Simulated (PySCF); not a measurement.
Gas-phase reaction: 2 SnHCl + Cl2 + H2 ⇌ 2 SnH2Cl2

Method: PySCF energies plus ideal-gas RRHO corrections (1 bar). † marks an energy on the PBE0/def2-TZVP geometry and frequencies. CCSD(T) freezes the core. All species are closed-shell singlets. B3LYP is the form with VWN-RPA correlation. Sn: scalar-relativistic def2 core potential, no spin-orbit coupling. SnHCl, SnH2Cl2: computed as isolated molecules; such fragments, hydroxides, amides, oligomers or adducts are transient or little studied in the gas. CCSD(T) isn't extrapolated to the basis-set limit; its ΔH°(298 K) is -425.4 kJ in def2-SVP and -413.5 kJ in def2-TZVPP. The harmonic model lacks anharmonicity and excited electronic states, which grow with temperature; levels with a mode under 35 cm⁻¹ are left out. Soft modes under 120 cm⁻¹ make the harmonic entropy rough for SnH2Cl2.

ΔH° and ΔS° at 298 K: B3LYP/def2-TZVP† -343 kJ, -272 J/K; CCSD(T)/def2-TZVPP† -414 kJ, -272 J/K; HF/def2-TZVP† -427 kJ, -272 J/K.

Task: With the heat capacities included, give log10 K (1 bar) at 500, 1000, 1400, 1800, 2500 K from B3LYP/def2-TZVP†, CCSD(T)/def2-TZVPP†, HF/def2-TZVP†.

Result: 
```tsv
T (K)	B3LYP/def2-TZVP†	CCSD(T)/def2-TZVPP†	HF/def2-TZVP†
500	21.7	29.0	30.4
1000	3.9	7.6	8.2
1400	-1.1	1.6	2.0
1800	-3.7	-1.7	-1.3
2500	-6.2	-4.8	-4.5
```
